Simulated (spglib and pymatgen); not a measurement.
Space group I4/mcm (No. 140); a = b = 5.677 Å, c = 8.523 Å, α = β = γ = 90.00°

```csv
atom,site,symmetry,x,y,z
Ti,8h,m.2m,0.2016,0.2984,0.0000
Ti,4a,422,0.0000,0.0000,0.2500
Pd,4b,-42m,0.0000,0.5000,0.2500
O,4c,4/m..,0.0000,0.0000,0.0000
```

All O atoms are moved by 0.15 Å along [111], the rest is kept.

**Question.** Which space group has the crystal after this change?

**Answer.** Monoclinic, point group m (order 2, from 16), Pearson symbol mS20. Sites in one of the equivalent settings:

Space group Cm (No. 8); a = 8.028 Å, b = 8.028 Å, c = 5.854 Å, α = 90.00°, β = 133.29°, γ = 90.00°

```json
[
 {"atom": "Ti", "site": "2a", "symmetry": "m", "x": "0.7016", "y": "0.0000", "z": "0.0000"},
 {"atom": "Ti", "site": "2a", "symmetry": "m", "x": "0.2984", "y": "0.0000", "z": "0.0000"},
 {"atom": "Ti", "site": "4b", "symmetry": "1", "x": "0.0000", "y": "0.2016", "z": "0.0000"},
 {"atom": "Ti", "site": "4b", "symmetry": "1", "x": "0.5000", "y": "0.2500", "z": "0.5000"},
 {"atom": "Pd", "site": "2a", "symmetry": "m", "x": "0.2500", "y": "0.5000", "z": "0.5000"},
 {"atom": "Pd", "site": "2a", "symmetry": "m", "x": "0.7500", "y": "0.5000", "z": "0.5000"},
 {"atom": "O", "site": "4b", "symmetry": "1", "x": "0.2500", "y": "0.2500", "z": "0.9744"}
]
```

Structure: Materials Project mp-760414, relaxed with DFT. By spglib and pymatgen, symprec 0.01 Å.
